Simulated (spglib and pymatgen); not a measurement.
K2LiTa6(PO8)3: triclinic, a = 8.4720 Å, b = 8.4809 Å, c = 8.4824 Å, α = 104.03°, β = 104.14°, γ = 104.13°.

Compute d for (331) and (-2 3 0) and their interplanar angle.

d(331) = 1.454 Å, d(-2 3 0) = 2.577 Å, angle between normals 74.7°; both lie in the zone [-3 -2 15].

Compute d for (1 0 -1) and (122) and their interplanar angle.

d(1 0 -1) = 6.687 Å, d(122) = 2.070 Å, angle between normals 98.8°; both lie in the zone [2 -3 2].

Give the spacings of the planes (1 3 -1) and (1 2 -1) and the angle between them.

d(1 3 -1) = 2.419 Å, d(1 2 -1) = 3.363 Å, angle between normals 9.0°; both lie in the zone [-1 0 -1].

Coordinates from mp-684817 of the Materials Project (computed, not measured). (spglib and pymatgen; tolerance 0.01 Å.)
